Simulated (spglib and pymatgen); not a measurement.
Space group Pm-3m (No. 221); a = 4.166 Å, b = 4.166 Å, c = 4.166 Å, α = 90.00°, β = 90.00°, γ = 90.00°

| atom | site | symmetry | x | y | z |
|---|---|---|---|---|---|
| Eu | 1b | m-3m | 0.5000 | 0.5000 | 0.5000 |
| Pd | 3d | 4/mm.m | 0.0000 | 0.0000 | 0.5000 |

### Question
Decompose the zone-centre vibrations into irreducible representations and say which are IR or Raman active.

### Answer
Point group m-3m, 4 atoms in the primitive cell, 12 modes. Γ = 3T1u + T2u. Acoustic: T1u. IR active: 2T1u. Raman active: none. Silent: T2u. (Labels as in phonopy's character tables, standard setting.)

The structure is the DFT-relaxed one (GGA, GGA+U or r2SCAN) of Materials Project entry mp-636279. (spglib and pymatgen; tolerance 0.01 Å.)
